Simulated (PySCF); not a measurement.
C₃H₁₀N₂Si, SMILES C([SiH3])/N=C/CN.

Coordinates come from a B3LYP-D3(BJ)/def2-SVP optimisation. The structure was generated by enumeration; whether it is a known compound was not checked. Other conformers were not sampled.

Two levels are set side by side: TDA-PBE/def2-SVPD (PySCF) and TDA-LC-ωPBE/def2-SVPD (PySCF). Vertical, same geometry. The lowest singlet is HOMO→LUMO 98 % with PBE and HOMO−1→LUMO 48 %, HOMO→LUMO 33 % with the other functional; states are paired by order. Differences are taken from unrounded values.

```
quantity                              TDA-LC-ωPBE
------------------------------------  -----------
lowest singlet excitation (eV)               5.29
lowest triplet excitation (TDA) (eV)         4.36
```

Q: What does TDA-PBE give, and how far is it from TDA-LC-ωPBE? (The exact figures need the calculation; the answer reports its results.)

A: 
```json
[
 {"quantity": "lowest singlet excitation (eV)", "TDA-PBE": "4.40", "TDA-PBE minus TDA-LC-ωPBE": "-0.89"},
 {"quantity": "lowest triplet excitation (TDA) (eV)", "TDA-PBE": "4.05", "TDA-PBE minus TDA-LC-ωPBE": "-0.31"}
]
```

Functionals without exact exchange tend to place singlet excitations lower, as here. Differences between two approximate levels are no errors against the true value.

Rough cost on one machine, each run with all the roots and properties that it gave: TDA-LC-ωPBE against TDA-PBE about 3 times.
